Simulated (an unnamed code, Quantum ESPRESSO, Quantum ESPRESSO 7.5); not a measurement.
## Screening and band shifts of 1T-CaClI, 2 layers, AB stacking

How does 1T-CaClI, 2 layers, AB stacking respond to a gate-like field without added charge?

Program: Quantum ESPRESSO 7.5. Level of theory: plane-wave DFT, PBE, GBRV ultrasoft pseudopotentials (geometry and cross-check by the unnamed code with PAW datasets; geometry under PBE-D3(BJ)). Results are calculated unless marked as measured.

### Step 1. The structure

The cell holds 6 atoms: 2 I, 2 Ca and 2 Cl. Cell: a = 4.156 Å, b = 4.156 Å, c = 26.696 Å, α = 90.0°, β = 90.0°, γ = 120.0°. It derives from CaClI. Vacuum lies along c.

This sheet is a model structure: its symmetry is held, and its stability is not tested here.

### Step 2. Relaxation with the unnamed code

The geometry comes first, from a plane-wave PAW code, so that the later runs on this slab share one structure.

Input file input.yaml:

```yaml
crystal:
  lattice:
    - [4.156226, 0.0, 0.0]
    - [-2.078113, 3.5993972999, 0.0]
    - [0.0, 0.0, 26.6955016915]
  atoms:
    - { symbol: I, position: [0.6666666667, 0.3333333333, 0.3184057036] }
    - { symbol: Ca, position: [0.0, 0.0, 0.3908552373] }
    - { symbol: Cl, position: [0.3333333333, 0.6666666667, 0.438191834] }
    - { symbol: I, position: [0.0, 0.0, 0.561808166] }
    - { symbol: Ca, position: [0.3333333333, 0.6666666667, 0.6342576996] }
    - { symbol: Cl, position: [0.6666666667, 0.3333333333, 0.6815942964] }
kpoints:
  mp_grid: { grid: [6, 6, 1] }
hamiltonian:
  xc: pbe
  dispersion: d3bj
scf:
  occupations: { method: fermi_dirac, width: 0.05 }
  convergence: { dr2_threshold: 1.0e-08 }
efield:
  axis: 3
  dipole_correction: true
  ramp_position: 0.97
  ramp_width: 0.04
relax:
  f_tol: 0.01
  cell: { fix: [c, alpha, beta] }
output:
  write_potential: true
  write_density: true
  volumetric_format: npy
```

Started as:

```
> dft run input.yaml --threads 4 --pin off --max-ram 8192MiB --backend cpu --events-out ev --progress --plain --runs-dir out
```

Numbers of over 12 decimals in the logs are rounded to 6 here.

Output:

```text
Warning: relax.cell: scf.convergence.dr2_threshold = 1e-8 eV is looser than the 6e-10 eV advised for a relaxation that steers and ends on the stress (1e-10 eV for each atom of the cell: 6). What an SCF threshold leaves in a stress goes as its square root, and in the free energy as the threshold itself, and one threshold admits the most on a small cell: [figures from the program's tests cut] Set scf.convergence.dr2_threshold to 6e-10 eV or tighter. The threshold is an SCF's pass mark: one that does not reach it within its budget of iterations ends unconverged, or closes short of it on a stop that the run arms, and scf.convergence.dr2_threshold's page says what that costs each kind of run
Engine: dft, aarch64-unknown-linux-gnu
Pseudopotentials: kind: paw
Pseudopotential: I, paw, valence charge 17, recommended cutoff 420 eV (normal), I.paw
Pseudopotential: Ca, paw, valence charge 10, recommended cutoff 420 eV (normal), Ca.paw
Pseudopotential: Cl, paw, valence charge 7, recommended cutoff 420 eV (normal), Cl.paw
Functional definition: PBE
  parameter kappa = 0.804
  parameter beta = 0.066725
  exchange = pbe_x(kappa = kappa, mu = beta*pi^2/3)
  correlation = pbe_c(beta = beta)
Crystal: 6 atoms, lattice volume = 399.362 Å³
Basis set: ecut = 420 eV, 7691 PW (Γ), exchange–correlation on 60×60×360 points (8 copies of the dense FFT grid, shifted against one another)
Bands: 41, of which v1, the nominal top of the filled ones, is band 34 counted from 1 (33 counted from 0)
Symmetry: 6 space group operations
Space group: P3m1 (ITA 156), of the structure as read, at distance tolerance 7.4e-5 Å
k-points: 7 of 36 (time reversal used)
Non-local potential: I, projectors of the file, l = 0: 2, l = 1: 2, l = 2: 2, l = 3: 2
Non-local potential: Ca, projectors of the file, l = 0: 3, l = 1: 2, l = 2: 2
Non-local potential: Cl, projectors of the file, l = 0: 2, l = 1: 2, l = 2: 2
PAW form: soft (Blöchl's): semilocal exchange-correlation on the pseudo side does not see the compensation charge
PAW one-centre angular grid: I, 590 points (default); XC on 64 Gauss nodes
PAW one-centre angular grid: Ca, 110 points (default); XC on 64 Gauss nodes
PAW one-centre angular grid: Cl, 110 points (default); XC on 64 Gauss nodes
Initial density: superposition of atomic densities (neutral atoms: chi_scale 0, normalization atom), corrected by the library's trained network
Initial wavefunctions: pseudopotential atomic-orbital guess
Functional: x = pbe(κ = 0.804, μ = 0.219515), c = pbe(β = 0.066725)
SCF iter   1: F=—  HF=-20831.763043 eV  |F-HF|=—  |Δ(HF+E_count)|=         —  Δρ=6.88e-4  dr2=1.03e-2  ethr=1.77e-3  p=0.090 e·Å  D=4.06e-2 V/Å  ΔV_dip=-1.08 eV  dr2_dipole=2.91e-3  V_vac-E_F(+/−)=3.78/4.86 eV  ⟨swp⟩=19.1  Hψ=2147  notcnv=0
efield: sawtooth ramp at fractional position 0.9700 (set: `efield.ramp_position`, or a place that a band, a saddle search or an elastic batch's reference lends), width 0.0400; the density the first Hamiltonian is built on has a dipole p = 0.090 e·Å; the dipole correction subtracts the counter field D = 4.06e-2 V/Å, which shifts the + side's vacuum level by -1.08 eV against the − side's; the planar-averaged density in the ramp window peaks in size at 8.7e-6 e/Å³
preconditioner: auto → Resta (q_TF=auto, 2.031 Å⁻¹)  ε∞=2.2  [insulator: Δε(μ)=3.160 eV  Ē_g=9.626 eV  σ=0.050 eV  W_gap=1.00  n_scr=70 (ndim 8)  ℏωp=10.5 eV  f_vac=0.527  D(μ)=0.00/eV (n_scr^D=0)  ε∞_Penn≈2.2  vacuum switching on, ρ_ref=6.7e-3 e/Å³]
SCF iter   2: F=—  HF=-20831.770437 eV  |F-HF|=—  |Δ(HF+E_count)|=   7.39e-3  Δρ=8.74e-4  dr2=1.22e-2  ethr=1.51e-5  p=0.115 e·Å  D=5.20e-2 V/Å  ΔV_dip=-1.39 eV  dr2_dipole=3.93e-4  V_vac-E_F(+/−)=3.64/5.03 eV  ⟨swp⟩=3.1  Hψ=656  notcnv=0  defer=13
SCF iter   3: F=—  HF=-20831.768086 eV  |F-HF|=—  |Δ(HF+E_count)|=   2.35e-3  Δρ=4.47e-4  dr2=2.76e-3  ethr=1.51e-5  p=0.108 e·Å  D=4.90e-2 V/Å  ΔV_dip=-1.31 eV  dr2_dipole=1.72e-5  V_vac-E_F(+/−)=3.66/4.97 eV  ⟨swp⟩=2.0  Hψ=323  notcnv=0  defer=13
SCF iter   4: F=—  HF=-20831.767668 eV  |F-HF|=—  |Δ(HF+E_count)|=   4.18e-4  Δρ=2.61e-4  dr2=7.78e-4  ethr=4.06e-6  p=0.109 e·Å  D=4.93e-2 V/Å  ΔV_dip=-1.32 eV  dr2_dipole=7.12e-5  V_vac-E_F(+/−)=3.64/4.96 eV  ⟨swp⟩=2.0  Hψ=354  notcnv=0  defer=13
SCF iter   5: F=—  HF=-20831.767947 eV  |F-HF|=—  |Δ(HF+E_count)|=   2.78e-4  Δρ=2.66e-4  dr2=1.22e-3  ethr=1.14e-6  p=0.115 e·Å  D=5.23e-2 V/Å  ΔV_dip=-1.40 eV  dr2_dipole=1.07e-4  V_vac-E_F(+/−)=3.58/4.98 eV  ⟨swp⟩=3.6  Hψ=667  notcnv=0  defer=13
SCF iter   6: F=—  HF=-20831.767633 eV  |F-HF|=—  |Δ(HF+E_count)|=   3.14e-4  Δρ=6.23e-5  dr2=7.32e-5  ethr=1.14e-6  p=0.118 e·Å  D=5.36e-2 V/Å  ΔV_dip=-1.43 eV  dr2_dipole=3.75e-6  V_vac-E_F(+/−)=3.58/5.01 eV  ⟨swp⟩=2.0  Hψ=354  notcnv=0  defer=13
SCF iter   7: F=—  HF=-20831.767615 eV  |F-HF|=—  |Δ(HF+E_count)|=   1.78e-5  Δρ=1.65e-5  dr2=3.97e-6  ethr=1.08e-7  p=0.119 e·Å  D=5.39e-2 V/Å  ΔV_dip=-1.44 eV  dr2_dipole=1.50e-8  V_vac-E_F(+/−)=3.58/5.01 eV  ⟨swp⟩=2.0  Hψ=341  notcnv=0  defer=13
SCF iter   8: F=—  HF=-20831.767302 eV  |F-HF|=—  |Δ(HF+E_count)|=   3.13e-4  Δρ=5.05e-6  dr2=2.32e-7  ethr=5.83e-9  p=0.119 e·Å  D=5.39e-2 V/Å  ΔV_dip=-1.44 eV  dr2_dipole=1.83e-8  V_vac-E_F(+/−)=3.58/5.02 eV  ⟨swp⟩=2.1  Hψ=379  notcnv=0  defer=17
SCF iter   9: F=—  HF=-20831.767302 eV  |F-HF|=—  |Δ(HF+E_count)|=   4.80e-8  Δρ=1.94e-6  dr2=4.22e-8  ethr=3.42e-10  p=0.119 e·Å  D=5.38e-2 V/Å  ΔV_dip=-1.44 eV  dr2_dipole=4.51e-9  V_vac-E_F(+/−)=3.58/5.02 eV  ⟨swp⟩=2.0  Hψ=423  notcnv=0  defer=17
SCF iter  10: F=-20831.767302 eV  HF=-20831.767302 eV  |F-HF|=2.04e-10  |Δ(HF+E_count)|=  5.64e-10  Δρ=3.82e-7  dr2=8.36e-10  ethr=1.47e-11  p=0.119 e·Å  D=5.38e-2 V/Å  ΔV_dip=-1.44 eV  dr2_dipole=4.67e-12  V_vac-E_F(+/−)=3.58/5.01 eV  ⟨swp⟩=9.0  Hψ=1806  notcnv=0
SCF 1 converged in 10 iterations: F = -20831.767302 eV  dr2 = 8.36e-10
  greatest PAW one-centre occupation: 0.999 electrons in one spin orbital (limit 2), on the I atom at site 3 (counted from 0), in its partial waves of l = 2
relax step   1: F+E_penalty+E_count = -20831.76730216 eV  Δ(F+E_penalty+E_count) = +0.000e0 eV  max|allowed force component| = 3.469e-1 eV/Å  Δτ_max = 0.0000 Å  P = +0.677 GPa  Ω = 399.362 Å³  fix = [c, alpha, beta]  reactions: c +0.278 GPa  (10 SCF iters, accepted)
Crystal: 6 atoms, lattice volume = 411.784 Å³
Basis set: ecut = 420 eV, 8039 PW (Γ), exchange–correlation on 60×60×360 points (8 copies of the dense FFT grid, shifted against one another)
Initial density: handed on by an earlier stage of this run
[...]
relax step   4: F+E_penalty+E_count = -20831.82955545 eV  Δ(F+E_penalty+E_count) = -4.654e-4 eV  max|allowed force component| = 1.971e-2 eV/Å  Δτ_max = 0.0086 Å  P = -0.004 GPa  Ω = 419.131 Å³  energy of the carried Pulay correction = -5.349e-4 eV  fix = [c, alpha, beta]  reactions: c -0.018 GPa  (7 SCF iters, accepted)
[...]
relax step   5: F+E_penalty+E_count = -20831.82961193 eV  Δ(F+E_penalty+E_count) = -5.647e-5 eV  max|allowed force component| = 1.110e-3 eV/Å  Δτ_max = 0.0035 Å  P = +0.000 GPa  Ω = 419.405 Å³  energy of the carried Pulay correction = -5.422e-4 eV  fix = [c, alpha, beta]  reactions: c -0.003 GPa  (5 SCF iters, accepted)
Initial wavefunctions: pseudopotential atomic-orbital guess (no wavefunctions were taken with the density)
iter 1 solved again at ethr=1.27e-5 eV; its pass at ethr=3.10e-3 eV (dr2=8.65e-3 eV) is discarded
SCF iter   1: F=—  HF=-20831.807353 eV  |F-HF|=—  |Δ(HF+E_count)|=         —  Δρ=3.80e-4  dr2=1.74e-5  ethr=1.27e-5  p=0.087 e·Å  D=3.75e-2 V/Å  ΔV_dip=-1.00 eV  dr2_dipole=1.55e-7  V_vac-E_F(+/−)=3.98/4.98 eV  ⟨swp⟩=3.1  Hψ=2755  notcnv=0
efield: sawtooth ramp at fractional position 0.9700 (set: `efield.ramp_position`, or a place that a band, a saddle search or an elastic batch's reference lends), width 0.0400; the density the first Hamiltonian is built on has a dipole p = 0.087 e·Å; the dipole correction subtracts the counter field D = 3.75e-2 V/Å, which shifts the + side's vacuum level by -1.00 eV against the − side's; the planar-averaged density in the ramp window peaks in size at 2.1e-6 e/Å³
eigensolver tolerance schedule: the retry pair's looser diagonalisation over-reported the residual by 494.60 of it (diagonalisation noise at an unbounded share of the residual, at the tolerance the schedule requests for it); recorded, not acted on — ethr = c·dr2/N_el stays at c = 1.0e-1
preconditioner: auto → Resta (q_TF=auto, 2.015 Å⁻¹)  ε∞=2.2  [insulator: Δε(μ)=3.308 eV  Ē_g=9.492 eV  σ=0.050 eV  W_gap=1.00  n_scr=70 (ndim 8)  ℏωp=10.3 eV  f_vac=0.534  D(μ)=0.00/eV (n_scr^D=0)  ε∞_Penn≈2.2  vacuum switching on, ρ_ref=6.5e-3 e/Å³]
SCF iter   2: F=—  HF=-20831.823310 eV  |F-HF|=—  |Δ(HF+E_count)|=   1.60e-2  Δρ=1.91e-4  dr2=4.39e-6  ethr=2.57e-8  p=0.087 e·Å  D=3.76e-2 V/Å  ΔV_dip=-1.00 eV  dr2_dipole=1.20e-7  V_vac-E_F(+/−)=3.98/4.98 eV  ⟨swp⟩=3.1  Hψ=556  notcnv=0
SCF iter   3: F=—  HF=-20831.828918 eV  |F-HF|=—  |Δ(HF+E_count)|=   5.61e-3  Δρ=6.92e-5  dr2=8.95e-7  ethr=6.46e-9  p=0.087 e·Å  D=3.75e-2 V/Å  ΔV_dip=-1.00 eV  dr2_dipole=3.72e-8  V_vac-E_F(+/−)=3.98/4.98 eV  ⟨swp⟩=3.0  Hψ=427  notcnv=0
SCF iter   4: F=—  HF=-20831.830075 eV  |F-HF|=—  |Δ(HF+E_count)|=   1.16e-3  Δρ=1.16e-5  dr2=1.10e-7  ethr=1.32e-9  p=0.087 e·Å  D=3.76e-2 V/Å  ΔV_dip=-1.00 eV  dr2_dipole=3.06e-8  V_vac-E_F(+/−)=3.98/4.98 eV  ⟨swp⟩=3.9  Hψ=611  notcnv=0
SCF iter   5: F=—  HF=-20831.830129 eV  |F-HF|=—  |Δ(HF+E_count)|=   5.40e-5  Δρ=1.68e-6  dr2=1.33e-8  ethr=1.62e-10  p=0.087 e·Å  D=3.75e-2 V/Å  ΔV_dip=-1.00 eV  dr2_dipole=1.20e-9  V_vac-E_F(+/−)=3.98/4.98 eV  ⟨swp⟩=2.9  Hψ=535  notcnv=0
SCF iter   6: F=-20831.830131 eV  HF=-20831.830131 eV  |F-HF|=4.00e-8  |Δ(HF+E_count)|=   1.49e-6  Δρ=4.48e-7  dr2=1.30e-9  ethr=1.47e-11  p=0.087 e·Å  D=3.75e-2 V/Å  ΔV_dip=-1.00 eV  dr2_dipole=9.51e-11  V_vac-E_F(+/−)=3.98/4.98 eV  ⟨swp⟩=13.7  Hψ=2008  notcnv=0
SCF 6 converged in 6 iterations: F = -20831.830131 eV  dr2 = 1.30e-9
relax step   6: F+E_penalty+E_count = -20831.83013081 eV  Δ(F+E_penalty+E_count) = -5.189e-4 eV  max|allowed force component| = 1.178e-3 eV/Å  Δτ_max = 0.0000 Å  P = -0.000 GPa  Ω = 419.405 Å³  fix = [c, alpha, beta]  reactions: c -0.003 GPa  stress off target by 1.44e-3 GPa on what of the cell is left free  SCF on the basis re-selected at this cell (its energy is not comparable with the rows above)  (6 SCF iters)
basis re-selected at this cell: Δ(F+E_penalty+E_count) = -5.189e-4 eV, ΔP = -0.000 GPa vs the last step (what re-selecting the basis moved, of the pressure what is left beyond the Pulay correction that the steps carried, after the strain that the cell walked since its last selection, with what the two solves' SCF thresholds leave and, on support functions, any second-order correction that the steps lacked; it is no m [...]
WARN: The output density's exchange-correlation potential varies sharply where the density is thin. Do not read a vacuum level from v_tot or v_xc, or from such a field of the output density. On a cell that repeats whose density bears no net charge and no dipole along the vacuum's axis use v_es (v_loc + v_h of the components); under efield.dipole_correction with no amplitude use v_es + v_field, which holds any externa [...]
SCF converged after 6 iterations
Free energy (F): -20831.830131 eV
Harris-Foulkes:  -20831.830131 eV  (|F-HF|=4.00e-8)
Internal energy: -20831.830131 eV  (E = F + TS)
E sigma→0 (E₀):  -20831.830131 eV
Fermi energy:    0.460404 eV
Dipole field:    D = 0.037503 V/Å  (p = 0.086923 e·Å, saw-weighted, corrected)
Work function:   Φ+ = 3.9760 eV   Φ− = 4.9772 eV
Levels:          The Fermi level and band energies are counted from a zero that moves with the ramp; work functions are not
--- Per-component energies (eV) ---
  E_band       = -1518.189298
  E_kinetic    = 1256.979721
  E_local      = -42639.996444  (includes V_loc(G=0)·N_el)
  E_nonlocal   = 3.144892
  E_hartree    = 20832.583926
  E_xc         = -746.631536
  E_vxc        = -845.862974  (∫ρ·V_xc dr)
  E_paw        = -12668.932650  (= ΣΔE_a)
  E_vpaw       = -957.883430  (= ΣTr[D̂ρ^β])
  E_aug_tail   = 0.000157  (compensation charges beyond the density's cutoff)
  E_efield     = 0.001630  (sawtooth field / dipole correction)
  E_vefield    = 0.259199  (∫n·V_field dr)
  E_ewald      = 13132.332761
  E_disp       = -1.312588  (pairwise vdW)
  E_smearing   = -0.000000  (= −TS)
  E_closure    = -0.000000  (closes the sum)
  Σ components = -20831.830131   (vs F -20831.830131, Δ=0.00e0)
--- Forces (eV/Å), atoms counted from 1 ---
  atom   1  I      0.00000000     0.00000000     0.00063152
  atom   2  Ca    -0.00000000    -0.00000000    -0.00094779
  atom   3  Cl    -0.00000000    -0.00000000     0.00059983
  atom   4  I      0.00000000     0.00000000     0.00002166
  atom   5  Ca    -0.00000000    -0.00000000    -0.00117689
  atom   6  Cl    -0.00000000    -0.00000000     0.00087860
  max |Σ_I F_I| component: 6.92e-6 eV/Å
--- Stress (GPa, compression-positive) ---
        0.001439       0.000000       0.000000
        0.000000       0.001439      -0.000000
        0.000000      -0.000000      -0.003361
  P = ⅓ Tr σ = -0.0002 GPa (-0.002 kbar)
--- Band table (eV; the first three rows and the last of 7) ---
  k-point 0: bands = [... 30 lower, -1.7788, -1.7788, -1.1834, -1.1834, 2.6319, 2.8919, 2.8919, 2.9527, ... 3 higher]
  k-point 1: bands = [... 30 lower, -2.1497, -1.9335, -1.7760, -1.3404, 2.6005, 3.0733, 3.1248, 3.1625, ... 3 higher]
  k-point 2: bands = [... 30 lower, -2.5747, -2.1981, -2.0922, -1.6106, 2.2731, 2.8421, 3.4411, 3.6651, ... 3 higher]
  k-point 6: bands = [... 30 lower, -2.7648, -2.6023, -2.5888, -2.1403, 3.0024, 3.2024, 3.4827, 3.5929, ... 3 higher]
--- Relaxed structure (5 steps of the walk, 5 accepted, 1 SCFs on fresh bases) ---
  F+E_penalty+E_count = -20831.83013081 eV   max|allowed force component| = 1.178e-3 eV/Å   (the final SCF, on the basis selected at the relaxed cell)
  cell:  # Å, volume = 419.4046 Å³
    - [4.259241, 0.0, 0]
    - [-2.129620, 3.688611, 0]
    - [0, 0, 26.6955016915]
  atoms:
    - { symbol: I, position: [0.666667, 0.333333, 0.322307] }
    - { symbol: Ca, position: [0, 0, 0.393078] }
    - { symbol: Cl, position: [0.333333, 0.666667, 0.441166] }
    - { symbol: I, position: [0, 0, 0.559586] }
    - { symbol: Ca, position: [0.333333, 0.666667, 0.630135] }
    - { symbol: Cl, position: [0.666667, 0.333333, 0.678841] }
```

Elapsed: 20 s, on 4 threads of Arm Neoverse V1, shared host; peak memory 0.84 GiB.

Relaxation path:

```
step  energy less that of the first step (eV)  largest force component (eV/Å)  pressure (GPa)  volume (Å³)
   1                                   0.0000                          0.3469            0.68       399.36
   2                                  -0.0443                          0.2311           -0.01       411.78
   3                                  -0.0618                          0.0478            0.05       417.83
   4                                  -0.0623                          0.0197            0.00       419.13
   5                                  -0.0623                          0.0011            0.00       419.40
  6*                                  -0.0628                          0.0012            0.00       419.40
```

Relaxation steps marked * repeat the geometry before them on a plane-wave basis chosen anew for their cell, so energy and pressure can jump there.

Forces are held to the 6 operations that the run works with; a distortion that breaks them can't arise in this run.

```
cell as run  before  after  change
      a (Å)   4.156  4.259  +2.5 %
      b (Å)   4.156  4.259  +2.5 %
```

The atoms that moved most (Å, along periodic axes as changes of fractional coordinates times the final cell, across vacuum about the mean position):

```
atom     dx     dy      dz  length
 Ca5  0.000  0.000  -0.110   0.110
  I1  0.000  0.000   0.104   0.104
 Cl3  0.000  0.000   0.079   0.079
 Cl6  0.000  0.000  -0.073   0.073
 Ca2  0.000  0.000   0.059   0.059
  I4  0.000  0.000  -0.059   0.059
```

Final coordinates:

```xyz
6
Lattice="4.2592 0.0000 0.0000 -2.1296 3.6886 0.0000 0.0000 0.0000 26.6955" Properties=species:S:1:pos:R:3
I     2.1296    1.2295    8.6041
Ca    0.0000    0.0000   10.4934
Cl    0.0000    2.4591   11.7772
I     0.0000    0.0000   14.9384
Ca    0.0000    2.4591   16.8218
Cl    2.1296    1.2295   18.1220
```

This step gave:

```
free energy                                                      : -20831.8301 eV
Fermi energy                                                     : 0.4604 eV
gap by band count                                                : 3.307 eV
symmetry operations                                              : 6
dipole along the normal                                          : 0.08692 e·Å
vacuum level at the upper face over a Fermi level inside the gap : 3.976 eV
vacuum level at the lower face over a Fermi level inside the gap : 4.977 eV
```

[end of part 1 of 7]

[Logs are printed without paths, hosts, clocks, repeated set-up lines and the standing remarks that a program may print on its own settings, such as how far it seeks lower states.]

[Hosts, paths, dates, database ids (printed as entryN), source tags and the programs' standing remarks are cut or masked in the printed files.]

[Maps of the electrostatic potential energy from the unnamed code leave out the sawtooth potential of an applied field or a dipole correction, so their vacuum need not be flat; planar profiles and work functions include it.]
